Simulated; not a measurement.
# Se on Ni(100): change of the work function, part 4 of 4

Wanted: Δφ(θ) for Se/Ni(100), starting from the hollow site.

Plane-wave DFT, PBE, built-in PAW.

So far, work function, upper face (eV): step 2 (the clean slab) 4.88; step 3 (37 atoms, coverage 0.111 ML, cell 3x3) 4.89; step 4 (17 atoms, coverage 0.25 ML, cell 2x2) 4.90.

**5. Adsorbate added, k-mesh 6×6×1, coverage 0.5 ML**

System of this step: Se/Ni(100). The cell holds 18 atoms: 16 Ni and 2 Se. Its edges and angles: a = 4.978 Å, b = 4.978 Å, c = 25.030 Å, α = 90.0°, β = 90.0°, γ = 90.0°. Vacuum lies along c.

Another coverage, to see how the dipoles act on each other as their distance changes.

input.yaml

```yaml
crystal:
  lattice:
    - [4.9780317396, 0.0, 0.0]
    - [0.0, 4.9780317396, 0.0]
    - [0.0, 0.0, 25.0296601346]
  atoms:
    - { symbol: Ni, position: [0.25, 0.25, 0.3595734002], spin: 0.76 }
    - { symbol: Ni, position: [0.0, 0.0, 0.4298899762], spin: 0.69 }
    - { symbol: Ni, position: [0.25, 0.25, 0.5010914611], spin: 0.7 }
    - { symbol: Ni, position: [0.0, 0.0, 0.5687500961], spin: 0.76 }
    - { symbol: Ni, position: [0.25, 0.75, 0.3595734002], spin: 0.76 }
    - { symbol: Ni, position: [0.0, 0.5, 0.4298899762], spin: 0.69 }
    - { symbol: Ni, position: [0.25, 0.75, 0.5010914611], spin: 0.7 }
    - { symbol: Ni, position: [0.0, 0.5, 0.5687500961], spin: 0.76 }
    - { symbol: Ni, position: [0.75, 0.25, 0.3595734002], spin: 0.76 }
    - { symbol: Ni, position: [0.5, 0.0, 0.4298899762], spin: 0.69 }
    - { symbol: Ni, position: [0.75, 0.25, 0.5010914611], spin: 0.7 }
    - { symbol: Ni, position: [0.5, 0.0, 0.5687500961], spin: 0.76 }
    - { symbol: Ni, position: [0.75, 0.75, 0.3595734002], spin: 0.76 }
    - { symbol: Ni, position: [0.5, 0.5, 0.4298899762], spin: 0.69 }
    - { symbol: Ni, position: [0.75, 0.75, 0.5010914611], spin: 0.7 }
    - { symbol: Ni, position: [0.5, 0.5, 0.5687500961], spin: 0.76 }
    - { symbol: Se, position: [0.25, 0.25, 0.6404265998] }
    - { symbol: Se, position: [0.75, 0.75, 0.6404265998] }
magnetization:
  spin_polarized: true
kpoints:
  mp_grid: { grid: [6, 6, 1] }
hamiltonian:
  xc: pbe
scf:
  occupations: { method: fermi_dirac, width: 0.1 }
  convergence: { dr2_threshold: 1.0e-08 }
efield:
  axis: 3
  dipole_correction: true
  ramp_position: 0.97
  ramp_width: 0.06
relax:
  f_tol: 0.02
  max_steps: 60
  constraints: [{ sites: [0, 1, 4, 5, 8, 9, 12, 13] }]
output:
  dos: { projected: true, e_range: [-8, 4] }
  write_potential: true
  write_density: true
  volumetric_format: npy
  elf: true
```

Command:

```sh
dft run input.yaml --threads 4 --pin off --max-ram 16384MiB --backend cpu --events-out ev --progress --plain --runs-dir out
```

Numbers of over 12 decimals in the logs are rounded to 6 here.

The log of the run:

```text
[...]
Crystal: 18 atoms, lattice volume = 620.255 Å³
Basis set: ecut = 420 eV, 12183 PW (Γ), exchange–correlation on 72×72×360 points (8 copies of the dense FFT grid, shifted against one another)
Bands: 199, of which v1, the nominal top of the filled ones, is band 160 counted from 1 (159 counted from 0)
[...]
- { symbol: Ni, position: [0.75, 0.75, 0.3595734002] }
    - { symbol: Ni, position: [0.500000, 0.500000, 0.4298899762] }
    - { symbol: Ni, position: [0.75, 0.75, 0.500656] }
    - { symbol: Ni, position: [0.500000, 0.500000, 0.571833] }
    - { symbol: Se, position: [0.250000, 0.250000, 0.632659] }
    - { symbol: Se, position: [0.75, 0.75, 0.632659] }
[key lines of the parts left out:]
SCF converged after 14 iterations
Magnetization: 8.7397 μB (164.3699 up, 155.6301 down)
Free energy (F): -104371.572949 eV
Fermi energy:    2.753065 eV
Dipole field:    D = 0.012524 V/Å  (p = 0.042928 e·Å, saw-weighted, corrected)
Work function:   Φ+ = 4.6043 eV   Φ− = 4.9177 eV
```

It took 11 min on 4 threads of Arm Neoverse V1, shared host; peak memory 4 GiB.

Relaxation path:

| step | energy less that of the first step (eV) | largest force component (eV/Å) |
| --- | --- | --- |
| 1 | 0.0000 | 2.0141 |
| 2 | -0.5421 | 1.0022 |
| 3 | -0.6949 | 0.3559 |
| 4 | -0.7088 | 0.0118 |

Forces are held to the 16 operations that the run works with; a distortion that breaks them can't arise in this run.

The atoms that moved most (Å):

| atom | dx | dy | dz | length |
| --- | --- | --- | --- | --- |
| Se18 | 0.000 | 0.000 | -0.194 | 0.194 |
| Se17 | 0.000 | 0.000 | -0.194 | 0.194 |
| Ni4 | 0.000 | 0.000 | 0.077 | 0.077 |
| Ni8 | 0.000 | 0.000 | 0.077 | 0.077 |
| Ni16 | 0.000 | 0.000 | 0.077 | 0.077 |
| Ni12 | 0.000 | 0.000 | 0.077 | 0.077 |
| Ni7 | 0.000 | 0.000 | -0.031 | 0.031 |
| Ni11 | 0.000 | 0.000 | -0.031 | 0.031 |

The relaxed structure:

```
Ni Se
1.0
     4.97803    0.00000    0.00000
     0.00000    4.97803    0.00000
     0.00000    0.00000   25.02966
Ni Se
16 2
Direct
  0.25000 0.25000 0.35957
  0.00000 0.00000 0.42989
  0.25000 0.25000 0.50066
  0.00000 0.00000 0.57183
  0.25000 0.75000 0.35957
  0.00000 0.50000 0.42989
  0.25000 0.75000 0.49983
  0.00000 0.50000 0.57183
  0.75000 0.25000 0.35957
  0.50000 0.00000 0.42989
  0.75000 0.25000 0.49983
  0.50000 0.00000 0.57183
  0.75000 0.75000 0.35957
  0.50000 0.50000 0.42989
  0.75000 0.75000 0.50066
  0.50000 0.50000 0.57183
  0.25000 0.25000 0.63266
  0.75000 0.75000 0.63266
```

The density of states has structure finer than the step of the table below, so its rows give means over 0.25 eV, whole bins alone (the curve runs from -8 to 1.98 eV). Peaks (eV: height): total -2.320: 58.8, -2.230: 64.6, -2.170: 72.6, -1.500: 60.7, -1.230: 58.7, -1.170: 76.5, -0.630: 65.0; up -2.860: 35.8, -2.230: 47.3, -2.170: 54.9, -1.650: 40.3, -1.470: 32.9, -0.720: 39.7, -0.630: 52.4; down -2.320: 33.0, -2.200: 32.2, -1.710: 35.1, -1.530: 39.4, -1.230: 37.8, -1.170: 45.1, -0.150: 31.7.

Density of states against energy, zero at the Fermi level; means over each step; values in states/eV a cell:

| energy (eV) | total | up | down |
| --- | --- | --- | --- |
| -7.75 | 1.15 | 0.577 | 0.574 |
| -7.50 | 1.09 | 0.548 | 0.542 |
| -7.25 | 1.16 | 0.584 | 0.577 |
| -7.00 | 1.29 | 0.646 | 0.639 |
| -6.75 | 2.14 | 1.08 | 1.06 |
| -6.50 | 3.17 | 1.60 | 1.57 |
| -6.25 | 3.32 | 1.67 | 1.64 |
| -6.00 | 2.99 | 1.57 | 1.42 |
| -5.75 | 6.30 | 3.25 | 3.06 |
| -5.50 | 5.25 | 2.85 | 2.40 |
| -5.25 | 7.99 | 3.98 | 4.01 |
| -5.00 | 8.03 | 4.22 | 3.81 |
| -4.75 | 6.39 | 3.57 | 2.81 |
| -4.50 | 12.9 | 7.99 | 4.90 |
| -4.25 | 17.1 | 9.62 | 7.44 |
| -4.00 | 18.3 | 10.9 | 7.44 |
| -3.75 | 27.6 | 17.7 | 9.84 |
| -3.50 | 20.4 | 12.7 | 7.69 |
| -3.25 | 28.6 | 13.9 | 14.6 |
| -3.00 | 27.7 | 14.9 | 12.8 |
| -2.75 | 31.9 | 19.9 | 12.0 |
| -2.50 | 33.5 | 19.8 | 13.7 |
| -2.25 | 54.8 | 31.7 | 23.1 |
| -2.00 | 36.7 | 21.5 | 15.2 |
| -1.75 | 44.2 | 23.8 | 20.4 |
| -1.50 | 45.5 | 22.7 | 22.8 |
| -1.25 | 45.5 | 23.4 | 22.1 |
| -1.00 | 48.3 | 27.4 | 20.9 |
| -0.75 | 47.0 | 27.6 | 19.3 |
| -0.50 | 40.7 | 18.6 | 22.1 |
| -0.25 | 30.8 | 7.46 | 23.3 |
| 0.00 | 24.5 | 3.57 | 21.0 |
| 0.25 | 25.6 | 5.62 | 20.0 |
| 0.50 | 10.6 | 2.15 | 8.42 |
| 0.75 | 7.91 | 3.99 | 3.92 |
| 1.00 | 8.15 | 3.99 | 4.15 |
| 1.25 | 6.46 | 3.31 | 3.15 |
| 1.50 | 6.03 | 1.86 | 4.17 |
| 1.75 | 3.93 | 1.78 | 2.15 |

The relaxation took 4 steps and lowered the energy by 0.71 eV; the largest force on the free atoms ends at 0.012 eV/Å.

The covered face has 4.60 eV, -0.28 eV against the clean one; the bare back face has moved by +0.03 eV, a measure of how thin the slab is.

**6. The covered slab, k-mesh 12×12×1, coverage 1 ML**

System of this step: Se/Ni(100). The cell holds 5 atoms: 4 Ni and 1 Se. Cell: a = 2.489 Å, b = 2.489 Å, c = 25.030 Å, α = 90.0°, β = 90.0°, γ = 90.0°. Vacuum lies along c.

Another coverage, to see how the dipoles act on each other as their distance changes.

input.yaml, the sections that differ from step 5:

```yaml
crystal:
  lattice:
    - [2.4890158698, 0.0, 0.0]
    - [0.0, 2.4890158698, 0.0]
    - [0.0, 0.0, 25.0296601346]
  atoms:
    - { symbol: Ni, position: [0.5, 0.5, 0.3595734002], spin: 0.76 }
    - { symbol: Ni, position: [0.0, 0.0, 0.4298899762], spin: 0.69 }
    - { symbol: Ni, position: [0.5, 0.5, 0.5010914611], spin: 0.7 }
    - { symbol: Ni, position: [0.0, 0.0, 0.5687500961], spin: 0.76 }
    - { symbol: Se, position: [0.5, 0.5, 0.6404265998] }
kpoints:
  mp_grid: { grid: [12, 12, 1] }
relax:
  f_tol: 0.02
  max_steps: 60
  constraints: [{ sites: [0, 1] }]
output:
  write_potential: true
  write_density: true
  volumetric_format: npy
# magnetization, hamiltonian, scf, efield: as in step 5
```

The log of the run:

```text
[...]
Crystal: 5 atoms, lattice volume = 155.064 Å³
Basis set: ecut = 420 eV, 3003 PW (Γ), exchange–correlation on 36×36×360 points (8 copies of the dense FFT grid, shifted against one another)
Bands: 55, of which v1, the nominal top of the filled ones, is band 44 counted from 1 (43 counted from 0)
[...]
F+E_penalty+E_count = -28826.20940905 eV   max|allowed force component| = 4.874e-3 eV/Å
  atoms:
    - { symbol: Ni, position: [0.500000, 0.500000, 0.3595734002] }
    - { symbol: Ni, position: [0.0, 0.0, 0.4298899762] }
    - { symbol: Ni, position: [0.500000, 0.500000, 0.500410] }
    - { symbol: Ni, position: [0, 0.0, 0.571320] }
    - { symbol: Se, position: [0.500000, 0.500000, 0.650538] }
[key lines of the parts left out:]
SCF converged after 11 iterations
Magnetization: 2.4041 μB (45.2021 up, 42.7979 down)
Free energy (F): -28826.209409 eV
Fermi energy:    4.164542 eV
Dipole field:    D = 0.048530 V/Å  (p = 0.041587 e·Å, saw-weighted, corrected)
Work function:   Φ+ = 3.6923 eV   Φ− = 4.9070 eV
```

Wall time 94 s (4 threads); peak memory 0.74 GiB; 6.1 min of CPU time.

The steps of the relaxation:

| step | energy less that of the first step (eV) | largest force component (eV/Å) |
| --- | --- | --- |
| 1 | 0.0000 | 0.7732 |
| 2 | -0.0536 | 0.4215 |
| 3 | -0.0866 | 0.0813 |
| 4 | -0.0869 | 0.0049 |

The run keeps the 8 symmetry operations that it works with, so distortions that break them were not tested.

The atoms that moved most (Å):

| atom | dx | dy | dz | length |
| --- | --- | --- | --- | --- |
| Se5 | 0.000 | 0.000 | 0.253 | 0.253 |
| Ni4 | 0.000 | 0.000 | 0.064 | 0.064 |
| Ni3 | 0.000 | 0.000 | -0.017 | 0.017 |

Final coordinates:

```
Ni Se
1.0
     2.48902    0.00000    0.00000
     0.00000    2.48902    0.00000
     0.00000    0.00000   25.02966
Ni Se
4 1
Direct
  0.50000 0.50000 0.35957
  0.00000 0.00000 0.42989
  0.50000 0.50000 0.50041
  0.00000 0.00000 0.57132
  0.50000 0.50000 0.65054
```

Running mean over 1.76 Å of the planar mean; the ramp of the sawtooth is left out. Table of electron's electrostatic potential energy less the Fermi level by z:

z (Å), electron's electrostatic potential energy less the Fermi level (eV) and a bar from the least value:
```
      3.5        4.9 ##############################
      4.0        4.9 ##############################
      4.5        4.9 ##############################
      5.0        4.9 ##############################
      5.5        4.9 ##############################
      6.0        4.9 ##############################
      6.5        4.8 ##############################
      7.0        4.4 #############################
      7.5        3.0 ##########################
      8.0       -1.7 #################
      8.5       -7.4 ######
      9.0       -9.9 #
      9.5      -10.2 #
     10.0      -10.3 #
     10.5      -10.3 
     11.0      -10.3 
     11.5      -10.3 
     12.0      -10.3 
     12.5      -10.3 
     13.0      -10.2 #
     13.5      -10.2 #
     14.0      -10.4 
     14.5      -10.5 
     15.0       -9.6 ##
     15.5       -7.9 #####
     16.0       -8.3 ####
     16.5       -8.0 #####
     17.0       -4.7 ###########
     17.5       -0.7 ###################
     18.0        2.4 #########################
     18.5        3.4 ###########################
     19.0        3.6 ############################
     19.5        3.7 ############################
     20.0        3.7 ############################
     20.5        3.7 ############################
     21.0        3.7 ############################
     21.5        3.7 ############################
```

The relaxation took 4 steps and lowered the energy by 0.087 eV; the largest force on the free atoms ends at 0.0049 eV/Å.

The covered face has 3.69 eV, -1.19 eV against the clean one; the bare back face has moved by +0.02 eV, a measure of how thin the slab is.

**7. Work function against coverage**

This step: plane-wave DFT, PBE, built-in PAW; work function against coverage.

The runs are now put side by side.

This step gave:

- work function of the clean face: 4.883 eV
- largest change of the work function: -1.190 eV

Table of work function of the covered face by coverage:

| coverage (adsorbates/nm²) | work function of the covered face (eV) |
| --- | --- |
| 0.00 | 4.88 |
| 1.79 | 4.89 |
| 4.04 | 4.90 |
| 8.07 | 4.60 |
| 16.14 | 3.69 |

The dipole per adsorbate comes from the change of the cell's dipole. Coverage, by row:

| coverage (1/nm²) | coverage (ML) | work function (eV) | change (eV) | dipole per adsorbate, positive end outwards (debye) | mean height of the added atoms over the highest substrate atom (Å) |
| --- | --- | --- | --- | --- | --- |
| 1.793 | 0.1111 | 4.892 | 0.009112 | -0.008 | 1.492 |
| 4.035 | 0.25 | 4.904 | 0.02087 | -0.007 | 1.508 |
| 8.071 | 0.5 | 4.604 | -0.2785 | 0.103 | 1.522 |
| 16.14 | 1 | 3.692 | -1.19 | 0.2 | 1.983 |

**8. Outcome**

```
work function of the clean face                        : 4.88 eV
work function at 0.11 ML                               : 4.89 eV
work function at 0.25 ML                               : 4.90 eV
work function at 0.5 ML                                : 4.60 eV
work function at 1 ML                                  : 3.69 eV
dipole per adsorbate at 0.11 ML, positive end outwards : -0.01 D
```

**Reading.** At the lowest coverage Se changes the work function of Ni(100) by under 0.15 eV, within the error of so thin a slab; the largest change, -1.19 eV, comes at higher coverage. At the highest coverage the adsorbates are pressed to about 2.5 Å, closer than unbonded atoms of this kind usually come, so a real layer may not reach it. The slab has 4 layers, at the tabulated experimental lattice constant, one starting site was run, and quantum-size effects of a slab this thin can reach one or two tenths of an eV. The magnetic order is the one reached from the typed start; other orders were not compared.

[Logs are printed without paths, hosts, clocks, repeated set-up lines and the standing remarks that a program may print on its own settings, such as how far it seeks lower states.]

[Hosts, paths, dates, database ids (printed as entryN), source tags and the programs' standing remarks are cut or masked in the printed files.]

[Maps of the electrostatic potential energy from the program leave out the sawtooth potential of an applied field or a dipole correction, so their vacuum need not be flat; planar profiles and work functions include it.]
